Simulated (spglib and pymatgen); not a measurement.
Tb2CrSbO7 in Imma

Space group Imma (No. 74); a = 7.2683 Å, b = 7.3613 Å, c = 10.2826 Å, α = β = γ = 90.00°

```
atom  site  symmetry       x       y       z
----  ----  --------  ------  ------  ------
Tb      4d     .2/m.  0.2500  0.2500  0.7500
Tb      4a     2/m..  0.0000  0.0000  0.0000
Cr      4c     .2/m.  0.2500  0.2500  0.2500
Sb      4b     2/m..  0.0000  0.0000  0.5000
O       4e       mm2  0.0000  0.7500  0.1277
O       4e       mm2  0.0000  0.2500  0.1599
O       4e       mm2  0.0000  0.2500  0.5818
O      16j         1  0.2954  0.0379  0.1260
```

Question: Expand the sites to the full conventional cell.

Answer: 44 atoms, in fractional coordinates:

| atom | x | y | z |
|---|---|---|---|
| Tb | 0.2500 | 0.2500 | 0.7500 |
| Tb | 0.2500 | 0.7500 | 0.2500 |
| Tb | 0.7500 | 0.2500 | 0.7500 |
| Tb | 0.7500 | 0.7500 | 0.2500 |
| Tb | 0.0000 | 0.0000 | 0.0000 |
| Tb | 0.0000 | 0.5000 | 0.0000 |
| Tb | 0.5000 | 0.0000 | 0.5000 |
| Tb | 0.5000 | 0.5000 | 0.5000 |
| Cr | 0.2500 | 0.2500 | 0.2500 |
| Cr | 0.2500 | 0.7500 | 0.7500 |
| Cr | 0.7500 | 0.2500 | 0.2500 |
| Cr | 0.7500 | 0.7500 | 0.7500 |
| Sb | 0.0000 | 0.0000 | 0.5000 |
| Sb | 0.0000 | 0.5000 | 0.5000 |
| Sb | 0.5000 | 0.0000 | 0.0000 |
| Sb | 0.5000 | 0.5000 | 0.0000 |
| O | 0.0000 | 0.2500 | 0.8723 |
| O | 0.0000 | 0.7500 | 0.1277 |
| O | 0.5000 | 0.2500 | 0.6277 |
| O | 0.5000 | 0.7500 | 0.3723 |
| O | 0.0000 | 0.2500 | 0.1599 |
| O | 0.0000 | 0.7500 | 0.8401 |
| O | 0.5000 | 0.2500 | 0.3401 |
| O | 0.5000 | 0.7500 | 0.6599 |
| O | 0.0000 | 0.2500 | 0.5818 |
| O | 0.0000 | 0.7500 | 0.4182 |
| O | 0.5000 | 0.2500 | 0.9182 |
| O | 0.5000 | 0.7500 | 0.0818 |
| O | 0.2046 | 0.0379 | 0.3740 |
| O | 0.2046 | 0.4621 | 0.3740 |
| O | 0.2046 | 0.5379 | 0.6260 |
| O | 0.2046 | 0.9621 | 0.6260 |
| O | 0.2954 | 0.0379 | 0.1260 |
| O | 0.2954 | 0.4621 | 0.1260 |
| O | 0.2954 | 0.5379 | 0.8740 |
| O | 0.2954 | 0.9621 | 0.8740 |
| O | 0.7046 | 0.0379 | 0.1260 |
| O | 0.7046 | 0.4621 | 0.1260 |
| O | 0.7046 | 0.5379 | 0.8740 |
| O | 0.7046 | 0.9621 | 0.8740 |
| O | 0.7954 | 0.0379 | 0.3740 |
| O | 0.7954 | 0.4621 | 0.3740 |
| O | 0.7954 | 0.5379 | 0.6260 |
| O | 0.7954 | 0.9621 | 0.6260 |

Structure: Materials Project mp-1217731, relaxed with DFT. By spglib and pymatgen, symprec 0.01 Å.
